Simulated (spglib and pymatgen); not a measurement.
# Al9Co2 structure problem

The cell below is in an arbitrary setting: basis, origin, orientation and order of atoms are not standard.

```
Al9Co2
1.0
   -1.00186     8.16460     1.95836
   -2.88459     0.95044    -5.43818
   -5.30639    -1.82423     2.49587
Al Co
18 4
Direct
  0.63806   0.37539   0.28985
  0.90468   0.39485   0.59291
  0.36850   0.14643   0.27380
  0.86850   0.72067   0.27380
  0.63228   0.99171   0.07121
  0.13228   0.87539   0.07121
  0.09212   0.06996   0.46548
  0.59212   0.79714   0.46548
  0.63517   0.18355   0.68053
  0.90184   0.22067   0.08726
  0.40184   0.64643   0.08726
  0.17822   0.29714   0.89558
  0.86566   0.89485   0.76815
  0.36566   0.97225   0.76815
  0.13806   0.49171   0.28985
  0.40468   0.47225   0.59291
  0.67822   0.56996   0.89558
  0.13517   0.68355   0.68053
  0.96839   0.56613   0.94448
  0.46839   0.30097   0.94448
  0.30195   0.80097   0.41658
  0.80195   0.06613   0.41658
```

Q: Reduce this cell to its standard setting and name the space group.

A: Monoclinic, point group 2/m, Pearson symbol mP22; the primitive cell holds 22 atoms. Sites, in one of the equivalent choices of origin:

Space group P2₁/c (No. 14); a = 6.1413 Å, b = 6.2288 Å, c = 8.4557 Å, α = γ = 90.00°, β = 95.18°

```json
[
 {"atom": "Al", "site": "2d", "symmetry": "-1", "x": "0.5000", "y": "0.0000", "z": "0.5000"},
 {"atom": "Al", "site": "4e", "symmetry": "1", "x": "0.0933", "y": "0.0371", "z": "0.2333"},
 {"atom": "Al", "site": "4e", "symmetry": "1", "x": "0.5876", "y": "0.2113", "z": "0.2305"},
 {"atom": "Al", "site": "4e", "symmetry": "1", "x": "0.1093", "y": "0.6918", "z": "0.0029"},
 {"atom": "Al", "site": "4e", "symmetry": "1", "x": "0.2849", "y": "0.3864", "z": "0.4569"},
 {"atom": "Co", "site": "4e", "symmetry": "1", "x": "0.2361", "y": "0.3826", "z": "0.1668"}
]
```

The structure is the DFT-relaxed one (GGA, GGA+U or r2SCAN) of Materials Project entry mp-16488. By spglib and pymatgen, symprec 0.01 Å.
